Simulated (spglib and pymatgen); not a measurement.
Space group I4/mcm (No. 140); a = b = 10.073 Å, c = 5.091 Å, α = β = γ = 90.00°

| atom | site | symmetry | x | y | z |
|---|---|---|---|---|---|
| Nb | 16k | m.. | 0.0761 | 0.2191 | 0.0000 |
| Nb | 4b | -42m | 0.0000 | 0.5000 | 0.2500 |
| Si | 8h | m.2m | 0.3354 | 0.1646 | 0.0000 |
| Si | 4a | 422 | 0.0000 | 0.0000 | 0.2500 |

List all atoms of the conventional cell.

32 atoms, in fractional coordinates:

```csv
atom,x,y,z
Nb,0.0761,0.2191,0.0000
Nb,0.0761,0.7809,0.5000
Nb,0.2191,0.0761,0.5000
Nb,0.2191,0.9239,0.0000
Nb,0.2809,0.4239,0.0000
Nb,0.2809,0.5761,0.5000
Nb,0.4239,0.2809,0.5000
Nb,0.4239,0.7191,0.0000
Nb,0.5761,0.2809,0.0000
Nb,0.5761,0.7191,0.5000
Nb,0.7191,0.4239,0.5000
Nb,0.7191,0.5761,0.0000
Nb,0.7809,0.0761,0.0000
Nb,0.7809,0.9239,0.5000
Nb,0.9239,0.2191,0.5000
Nb,0.9239,0.7809,0.0000
Nb,0.0000,0.5000,0.2500
Nb,0.0000,0.5000,0.7500
Nb,0.5000,0.0000,0.2500
Nb,0.5000,0.0000,0.7500
Si,0.1646,0.3354,0.5000
Si,0.1646,0.6646,0.0000
Si,0.3354,0.1646,0.0000
Si,0.3354,0.8354,0.5000
Si,0.6646,0.1646,0.5000
Si,0.6646,0.8354,0.0000
Si,0.8354,0.3354,0.0000
Si,0.8354,0.6646,0.5000
Si,0.0000,0.0000,0.2500
Si,0.0000,0.0000,0.7500
Si,0.5000,0.5000,0.2500
Si,0.5000,0.5000,0.7500
```

The structure is the DFT-relaxed one (GGA, GGA+U or r2SCAN) of Materials Project entry mp-567996. Worked out with spglib and pymatgen to 0.01 Å.
